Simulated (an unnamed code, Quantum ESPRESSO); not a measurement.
# CdIr in the L11 ordering: electron–phonon coupling with Quantum ESPRESSO

Wanted: phonons, linewidths and couplings of CdIr in the L11 ordering from a second program. The first relaxation steps of the session are not shown, so no cell shown is the starting entry, unless a step says so.

Program: the unnamed code and Quantum ESPRESSO 7.5. Level of theory: DFT PBEsol, scalar-relativistic, plane waves, PAW, in the first sound run; inputs show where later runs differ. Results are calculated unless marked as measured.

Most raw output is cut from this account.

The structure was built from a prototype and need not be the compound's stable phase.

### 1. The cell after earlier relaxation steps

It takes space group R-3m (No. 166, trigonal). Conventional cell: a = 2.855 Å, b = 2.855 Å, c = 13.634 Å, α = 90.00°, β = 90.00°, γ = 120.00°. Nearest to Cd lie 6 Ir at 2.81 Å and 6 Cd at 2.85 Å. Ir has 6 Cd at 2.81 Å and 6 Ir at 2.85 Å nearest. Farther neighbours are not listed.

### 2. Tight relaxation

Residual forces and stress shift phonon frequencies, so the cell is relaxed again, with tight thresholds and the mesh and smearing of this input. Earlier relaxation steps are not shown.

input.yaml reads:

```yaml
crystal:
  lattice:
    - [3.9695501934, 1.9510476556, 1.9510476556]
    - [1.9510476556, 3.9695501934, 1.9510476556]
    - [1.9510476556, 1.9510476556, 3.9695501934]
  atoms:
    - { symbol: Cd, position: [0.0, 0.0, 0.0] }
    - { symbol: Ir, position: [0.5, 0.5, 0.5] }
kpoints:
  mp_grid: { grid: [12, 12, 12] }
hamiltonian:
  xc: pbesol
scf:
  occupations: { method: methfessel_paxton, width: 0.2 }
output:
  forces: true
  stress: true
  eigenvalues: true
relax:
  adjacent_minimum: "off"
  f_tol: 0.001
  max_steps: 60
  cell: { stress_tol: 0.01 }
```

Run with:

```
$ dft run input.yaml --threads 4 --pin off --max-ram 8192MiB --backend cpu --events-out ev --progress --plain --runs-dir out
```

Wall time 5.6 s (4 threads of Arm Neoverse V2, shared host); peak memory 0.43 GiB; 21 s of CPU time.

Little changed from the start: no atom moved by 0.005 Å and no cell edge by 0.1 %.

This step gave:

* pressure: 2.67e-4 GPa
* volume per atom: 16.03 Å³
* metallic on mesh: yes
* gap on the k-mesh: 0 eV

The largest force is now zero by symmetry and the largest stress component 4.8e-4 GPa.

### 3. Ground state with pw.x

ph.x needs a tightly converged ground state on the same k mesh; the cell is that of the step before.

This step: DFT PBEsol, scalar-relativistic, plane waves, GBRV ultrasoft pseudopotentials (Quantum ESPRESSO 7.5).

pw.in reads:

```
&CONTROL
  calculation = 'scf'
  prefix      = 'x'
  outdir      = './tmp'
  pseudo_dir  = './pseudo'
  tprnfor     = .true.
  tstress     = .true.
/
&SYSTEM
  ibrav       = 0
  nat         = 2
  ntyp        = 2
  ecutwfc     = 45.0
  ecutrho     = 360.0
  occupations = 'smearing'
  smearing    = 'mp'
  degauss     = 0.01469973
  nbnd        = 23
/
&ELECTRONS
  conv_thr    = 1.0d-11
  mixing_beta = 0.5
/
ATOMIC_SPECIES
 Cd    112.4140  Cd.upf
 Ir    192.2170  Ir.upf
CELL_PARAMETERS angstrom
     3.969468938    1.951066570    1.951066570
     1.951066570    3.969468938    1.951066570
     1.951066570    1.951066570    3.969468938
ATOMIC_POSITIONS crystal
 Cd     0.000000000   0.000000000   0.000000000
 Ir     0.500000000   0.500000000   0.500000000
K_POINTS automatic
 8 8 8 0 0 0
```

Run with:

```
$ OMP_NUM_THREADS=1 mpirun -n 4 pw.x -nk 4 -in pw.in > pw.x.log
```

This step gave:

| Property | Result |
| --- | --- |
| pressure | 0.4050 GPa |

With these potentials, mesh and smearing the cell is at 0.40 GPa.

### 4. Second program, linear response: Methfessel–Paxton smearing of 0.2 eV

ph.x gives each mode's frequency and linewidth; λ of a mode follows from Gaussian double-delta sums over the k mesh, here at four widths.

ph.in reads:

```
phonons and couplings
&INPUTPH
  prefix          = 'x'
  outdir          = './tmp'
  tr2_ph          = 1.0d-15
  fildyn          = 'x.dyn'
  fildvscf        = 'dvscf'
  ldisp           = .true.
  nq1             = 2
  nq2             = 2
  nq3             = 2
  electron_phonon = 'simple'
  el_ph_ngauss    = 0
  el_ph_sigma     = 0.00734986
  el_ph_nsigma    = 4
  alpha_mix(1)    = 0.5
  amass(1)        = 112.414
  amass(2)        = 192.217
/
```

Run with:

```
$ OMP_NUM_THREADS=1 mpirun -n 4 ph.x -nk 4 -in ph.in > ph.x.log
```

Numbers from this step:

| Property | Result |
| --- | --- |
| highest frequency, solved or plainly interpolated | 215.1 cm⁻¹ |

As ph.x prints them, no sum rule imposed; at the zone centre the sum is no linewidth. Double-delta sums:

| q1 | q2 | q3 | star | mode | omega (meV) | lambda_q, sigma 0.1 eV | lambda_q, sigma 0.2 eV | lambda_q, sigma 0.3 eV | lambda_q, sigma 0.4 eV | half width at sigma 0.2 (meV) |
| --- | --- | --- | --- | --- | --- | --- | --- | --- | --- | --- |
| 0 | 0 | 0 | 1 | 1 | -0.5227 | 0 | 0 | 0 | 0 | 0 |
| 0 | 0 | 0 | 1 | 2 | -0.3481 | 0 | 0 | 0 | 0 | 0 |
| 0 | 0 | 0 | 1 | 3 | -0.3481 | 0 | 0 | 0 | 0 | 0 |
| 0 | 0 | 0 | 1 | 4 | 11.83 | 1.00e-4 | 8.00e-4 | 0.0023 | 0.0058 | 1.24e-4 |
| 0 | 0 | 0 | 1 | 5 | 11.83 | 1.00e-4 | 8.00e-4 | 0.0023 | 0.0058 | 1.24e-4 |
| 0 | 0 | 0 | 1 | 6 | 25.94 | 0 | 0 | 2.00e-4 | 0.001 | 0 |
| 0 | 0 | 0.5 | 3 | 1 | 11.8 | 0 | 0.0015 | 0.0105 | 0.0172 | 2.89e-4 |
| 0 | 0 | 0.5 | 3 | 2 | 12.1 | 0.032 | 0.0445 | 0.1406 | 0.2062 | 0.008602 |
| 0 | 0 | 0.5 | 3 | 3 | 14.71 | 0.0139 | 0.0106 | 0.0218 | 0.0314 | 0.003019 |
| 0 | 0 | 0.5 | 3 | 4 | 15 | 0 | 2.00e-4 | 9.00e-4 | 0.0014 | 8.27e-5 |
| 0 | 0 | 0.5 | 3 | 5 | 19.19 | 4.00e-4 | 6.00e-4 | 0.0024 | 0.0039 | 2.89e-4 |
| 0 | 0 | 0.5 | 3 | 6 | 25.61 | 0.009 | 0.0044 | 0.005 | 0.0061 | 0.003763 |
| 0 | 0.5 | 0.5 | 3 | 1 | -5.795 | -1.994 | -1.538 | -1.183 | -1.101 | 0.0682 |
| 0 | 0.5 | 0.5 | 3 | 2 | 8.795 | 1.066 | 0.4047 | 0.1751 | 0.1116 | 0.04136 |
| 0 | 0.5 | 0.5 | 3 | 3 | 12.87 | 0.0044 | 0.0141 | 0.0231 | 0.0353 | 0.003102 |
| 0 | 0.5 | 0.5 | 3 | 4 | 16.33 | 0.0679 | 0.0263 | 0.0135 | 0.0099 | 0.009264 |
| 0 | 0.5 | 0.5 | 3 | 5 | 22.23 | 0.0181 | 0.0133 | 0.0123 | 0.0138 | 0.008644 |
| 0 | 0.5 | 0.5 | 3 | 6 | 26.67 | 5.00e-4 | 0.0015 | 0.0013 | 0.0015 | 0.001406 |
| 0.5 | 0.5 | 0.5 | 1 | 1 | 6.755 | 0.0183 | 0.014 | 0.0141 | 0.0164 | 8.27e-4 |
| 0.5 | 0.5 | 0.5 | 1 | 2 | 6.755 | 0.0183 | 0.014 | 0.0141 | 0.0164 | 8.27e-4 |
| 0.5 | 0.5 | 0.5 | 1 | 3 | 10.01 | 0.0026 | 0.0027 | 0.0043 | 0.005 | 3.72e-4 |
| 0.5 | 0.5 | 0.5 | 1 | 4 | 10.01 | 0.0026 | 0.0027 | 0.0043 | 0.005 | 3.72e-4 |
| 0.5 | 0.5 | 0.5 | 1 | 5 | 16.19 | 1.00e-4 | 0.0041 | 0.009 | 0.009 | 0.001406 |
| 0.5 | 0.5 | 0.5 | 1 | 6 | 23.38 | 0.0561 | 0.0625 | 0.0916 | 0.1036 | 0.04508 |

### 5. Electron–phonon run: Methfessel–Paxton smearing of 0.2 eV

The cheapest meshes give a first estimate and the cost of a run.

This step: DFT PBEsol, scalar-relativistic, plane waves, PAW (unnamed code).

input.yaml reads:

```yaml
crystal:
  lattice:
    - [3.9694689384, 1.9510665697, 1.9510665697]
    - [1.9510665697, 3.9694689384, 1.9510665697]
    - [1.9510665697, 1.9510665697, 3.9694689384]
  atoms:
    - { symbol: Cd, position: [0.0, 0.0, 0.0] }
    - { symbol: Ir, position: [0.5, 0.5, 0.5] }
kpoints:
  mp_grid: { grid: [6, 6, 6] }
hamiltonian:
  xc: pbesol
scf:
  occupations: { method: methfessel_paxton, width: 0.2 }
output:
  eigenvalues: true
phonons:
  method: dfpt
  qmesh: [2, 2, 2]
  temperatures: { t_max: 1000, t_step: 50 }
  qpath:
    path:
      - [[0.0, 0.0, 0.0], [0.5, 0.5, 0.5], [0.811417, 0.188583, 0.5]]
      - [[0.5, -0.188583, 0.188583], [0.5, 0.0, 0.0], [0.0, 0.0, 0.0], [0.3442915, -0.3442915, 0.0]]
      - [[0.6557085, 0.0, 0.3442915], [0.5, 0.0, 0.5], [0.0, 0.0, 0.0]]
    npoints: 10
  electrical_resistivity:
    mesh: [12, 12, 12]
    temperatures: [20.0, 50.0, 77.0, 100.0, 150.0, 200.0, 300.0, 400.0, 600.0, 800.0]
  electron_occupations: "off"
```

Run with:

```
$ dft run input.yaml --threads 4 --pin off --max-ram 8192MiB --backend cpu --events-out ev --progress --plain --runs-dir out
```

Run time: 37 s. Hardware: 4 threads; peak memory 0.63 GiB.

The run ended with an error.

The program's message: “electrical resistivity: the mode of lowest frequency at the wavevector [0.0000, -0.5000, -0.5000] is imaginary, -151.34 cm⁻¹ (written negative): the force constants describe an unstable lattice; relax …”

The run stops because a mode is imaginary on the scattering mesh, where no scattering rate is defined; denser k meshes, other smearings and, between solved wavevectors, finer q meshes show whether the instability is real.

### 6. What came out

```
phonon run of the rows without a label of their own : PBEsol, q 2×2×2, k 8×8×8
```

What this shows: In the run with Methfessel–Paxton smearing of 0.2 eV: a mode at q = (0, 0.5, 0.5) is imaginary, 46.7i cm⁻¹, so the lattice is unstable on these meshes and at this level, and no λ is read from its Gaussian sums. Under gradient-corrected functionals ph.x can misplace modes where the density is low; no frozen-phonon run checks these frequencies. Spin–orbit coupling, left out here, matters for Ir. The structure was built by hand as an ordered model, and its stability against other phases was not tested.

[Logs are printed without paths, hosts, clocks, repeated set-up lines and the standing remarks that a program may print on its own settings, such as how far it seeks lower states.]

[Hosts, paths, dates, database ids (printed as entryN), source tags and the programs' standing remarks are cut or masked in the printed files.]
